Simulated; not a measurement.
The molecule CoH+, multiplicity 4 (lowest of 2S+1 = 2, 4, 6 at CCSD(T)/def2-TZVPP on PBE0 minima; our sources give no spin for the ground state, which may be another). No spin–orbit coupling. Co is treated without relativity.

The constants come from a fifth-degree fit in 1/R (seven points, main isotopes). In def2 and cc sets the state is the lowest found near the PBE0 minimum, followed along R.

Correlated levels freeze the inner cores; with def2 sets outer-core shells near the valence are correlated too. CBS(a, b) extrapolates the correlation energy as X⁻³ and adds the Hartree–Fock energy of set b.

The values were computed with an electronic-structure code (Gaussian orbitals). Values without a source in brackets are computed.

What bond length and harmonic frequency does r2SCAN/def2-TZVPP give?

r_e = 1.509 Å, ω_e = 1953 cm⁻¹.

What bond length and harmonic frequency does BHLYP/def2-TZVPP give?

r_e = 1.539 Å, ω_e = 1929 cm⁻¹.

What bond length and harmonic frequency does CCSD(T)/CBS(def2-TZVPP, def2-QZVPP) give?

r_e = 1.503 Å, ω_e = 2102 cm⁻¹.

The program is a first-principles code.
